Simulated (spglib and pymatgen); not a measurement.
This cell was written in a non-standard basis with a shifted origin.

```
CELL_PARAMETERS angstrom
      3.82241     7.24312     5.50044
     -0.09683    -6.68851    -8.81978
      3.30689    10.43309     1.65806
ATOMIC_POSITIONS crystal
  B  0.87116 0.92494 0.92103
  B  0.17016 0.92494 0.92103
  B  0.17016 0.25827 0.25436
  B  0.87116 0.25827 0.25436
  Ce 0.85976 0.59161 0.58769
  Ce 0.52066 0.59161 0.58769
  Ce 0.18156 0.59161 0.58769
  Co 0.02066 0.09161 0.08769
  Co 0.52066 0.92494 0.92103
  Co 0.22556 0.09161 0.58769
  Co 0.72556 0.09161 0.08769
  Co 0.52066 0.25827 0.25436
  Co 0.81576 0.59161 0.08769
  Co 0.52066 0.09161 0.58769
  Co 0.52066 0.59161 0.08769
  Co 0.22556 0.59161 0.08769
  Co 0.81576 0.09161 0.58769
  Co 0.31576 0.09161 0.08769
```

### Question
Find the space group, the conventional cell and the occupied Wyckoff positions.

### Answer
Hexagonal, point group 6/mmm, Pearson symbol hP18; the primitive cell holds 18 atoms. Sites, in one of the equivalent choices of origin:

Space group P6/mmm (No. 191); a = b = 5.0205 Å, c = 9.8655 Å, α = β = 90.00°, γ = 120.00°

```json
[
 {"atom": "Ce", "site": "2e", "symmetry": "6mm", "x": "0.0000", "y": "0.0000", "z": "0.3391"},
 {"atom": "Ce", "site": "1a", "symmetry": "6/mmm", "x": "0.0000", "y": "0.0000", "z": "0.0000"},
 {"atom": "Co", "site": "2c", "symmetry": "-6m2", "x": "0.3333", "y": "0.6667", "z": "0.0000"},
 {"atom": "Co", "site": "3g", "symmetry": "mmm", "x": "0.5000", "y": "0.5000", "z": "0.5000"},
 {"atom": "Co", "site": "6i", "symmetry": "2mm", "x": "0.5000", "y": "0.5000", "z": "0.2049"},
 {"atom": "B", "site": "4h", "symmetry": "3m.", "x": "0.3333", "y": "0.6667", "z": "0.3505"}
]
```

Coordinates from mp-13765 of the Materials Project (computed, not measured). Worked out with spglib and pymatgen to 0.01 Å.
